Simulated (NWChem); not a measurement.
Isomers of CH₄F₃NSi, each optimised at PBE0/def2-SVP with NWChem, gas phase unless a solvent is named. Flexible species stand in one conformer each, which need not be the lowest. 

A: N[SiH2]C(F)(F)F
B: NC[Si](F)(F)F
C: N[Si](F)(F)CF
D: F[Si](F)(NC)F

Question: Rank them by SMD solvation free energy in water, PBE0/def2-SVP (kcal/mol), lowest first.

Answer: B (-3.9), C (-3.0), D (-1.4), A (0.0)
